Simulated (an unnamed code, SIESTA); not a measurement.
# Mo₂N (P1, 3 atoms in the cell) computed with different codes at matched settings

Self-consistent single point.

```yaml
crystal:
  lattice:
    - [1.44078, 0.83183, 5.00210]
    - [-1.44078, 0.83183, 5.00210]
    - [0.00000, -1.66367, 5.00210]
  atoms:
    - { symbol: Mo, position: [0.21572, 0.24525, 0.26596] }
    - { symbol: Mo, position: [0.78565, 0.74034, 0.75032] }
    - { symbol: N, position: [0.99863, 0.01441, 0.98372] }
```

Shared settings, as the unnamed code writes them: kpoints.mp_grid.grid = 7 7 7; magnetization.spin_orbit = true; scf.occupations.method = fermi_dirac; scf.occupations.width = 0.05 eV. Potentials and cutoffs stand in the table.

| code | model | pressure (GPa) | largest force (eV/Å) | cutoff |
|---|---|---|---|---|
| SIESTA | GGA PBEsol with spin-orbit coupling, numerical atomic orbitals DZP, PseudoDojo PBEsol fully relativistic norm-conserving potentials (rewritten from UPF to PSML) | – | 0.843 | grid 400 Ry |
| unnamed code | PBEsol with spin-orbit coupling, PAW files made with PBE | -6.68 | 0.987 | 420 eV |

Size of the force on each atom (eV/Å): Sizes of forces hide their directions.

| code | Mo1 | Mo2 | N3 |
|---|---|---|---|
| SIESTA | 0.683 | 0.843 | 0.763 |
| unnamed code | 0.735 | 0.987 | 0.710 |

A dash marks a value that a program does not give, or that is left out as unsure.

The spread over the programs that give each value: largest force within 0.144 eV/Å.

SIESTA uses small atom-centred bases, whose incompleteness enters pressures, forces and empty levels differently from a plane-wave cutoff.

The starting cell comes from a database of computed structures (which also holds hypothetical and non-ambient phases and stackings), without a prior relaxation at this level. Its atoms were displaced at random from the sites of space group no. 166.

Keys are those of the unnamed code.
